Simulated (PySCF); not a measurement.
Gas-phase reaction: 2 Ga(OH)3 + N2 + 3 H2O2 = 2 GaH3.NH3 + 6 O2

Method: PySCF energies plus ideal-gas RRHO corrections (1 bar). S°(298 K) at PBE0/def2-TZVP differs from the NASA 1993 table for H2O2 (-8 J/mol/K); whether the harmonic model or the table's entry is off was not settled. † marks an energy on the PBE0/def2-TZVP geometry and frequencies; other levels use their own. CCSD(T) freezes the core. 6-31G* has spherical d functions here. Open shells (unrestricted): O2 (multiplicity 3); the rest are closed-shell singlets. B3LYP is the form with VWN-RPA correlation. Ga: all electrons, no relativistic terms. No R ln 2 is added for the mirror-image form of H2O2. Adducts (GaH3.NH3) have no counterpoise correction, and HF, PBE, BLYP, B3LYP and PBE0 lack dispersion. Ga(OH)3, GaH3.NH3: computed as isolated molecules; such fragments, hydroxides, amides, oligomers or adducts are transient or little studied in the gas. CCSD(T) isn't extrapolated to the basis-set limit; its ΔH°(298 K) is 1617.7 kJ in def2-SVP and 1840.5 kJ in def2-TZVPP. The harmonic model lacks anharmonicity and excited electronic states, which grow with temperature; levels with a mode under 35 cm⁻¹ are left out. Internal rotation in H2O2 is treated as a harmonic vibration of one conformer, which makes the entropy rough. Soft modes under 120 cm⁻¹ make the harmonic entropy rough for GaH3.NH3.

ΔH° and ΔS° at 298 K: B3LYP/6-31G* 1416 kJ, 288 J/K; CCSD(T)/def2-SVP† 1618 kJ, 292 J/K; CCSD(T)/def2-TZVPP† 1840 kJ, 292 J/K.

Problem. With the heat capacities included, give log10 K (1 bar) at 500, 1000, 1200, 1400, 1800 K from B3LYP/6-31G*, CCSD(T)/def2-SVP†, CCSD(T)/def2-TZVPP†.

Solution. 
```csv
T (K),B3LYP/6-31G*,CCSD(T)/def2-SVP†,CCSD(T)/def2-TZVPP†
500,-133.0,-153.8,-177.1
1000,-59.3,-69.6,-81.2
1200,-47.0,-55.6,-65.3
1400,-38.3,-45.5,-53.9
1800,-26.6,-32.2,-38.6
```
